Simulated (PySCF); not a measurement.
Gas-phase reaction: 3 GeCl₃ + CCl ⇌ 3 GeCl₂ + CCl₄

Method: PySCF energies (xtb for GFN2) plus ideal-gas RRHO corrections (1 bar). † marks an energy on the PBE0/def2-TZVP geometry and frequencies; other levels use their own. MP2 freezes the core. Open shells (unrestricted): GeCl₃ (multiplicity 2), CCl (multiplicity 2, electronic degeneracy 4); the rest are closed-shell singlets. GFN2 has no spin-polarisation term. Spin-orbit splitting is ignored; it lowers the true energy and changes the entropy of CCl. Ge: all electrons, no relativistic terms. GeCl₃: computed as isolated molecules; such fragments, hydroxides, amides, oligomers or adducts are transient or little studied in the gas. MP2 isn't extrapolated to the basis-set limit; its ΔH°(298 K) is -261.3 kJ in def2-SVP and -272.8 kJ in def2-TZVPP. The harmonic model lacks anharmonicity and excited electronic states, which grow with temperature; levels with a mode under 35 cm⁻¹ are left out.

| level | ΔE electronic, kJ | ΔH°(298 K), kJ | ΔS°(298 K), J/K | ΔG°(1600 K), kJ |
|---|---|---|---|---|
| GFN2-xTB | -486 | -484 | -57 | -380 |
| M06-2X/def2-TZVP† | -223 | -220 | -37 | -148 |
| MP2/def2-SVP† | -264 | -261 | -37 | -190 |
| MP2/def2-TZVPP† | -276 | -273 | -37 | -201 |
| PBE/def2-TZVP† | -301 | -298 | -37 | -227 |
| PBE0/def2-TZVP | -266 | -263 | -37 | -192 |
| r2SCAN/def2-TZVP† | -229 | -226 | -37 | -154 |
ΔH° is lowest at GFN2-xTB and highest at M06-2X/def2-TZVP†. No reference value is set beside these.
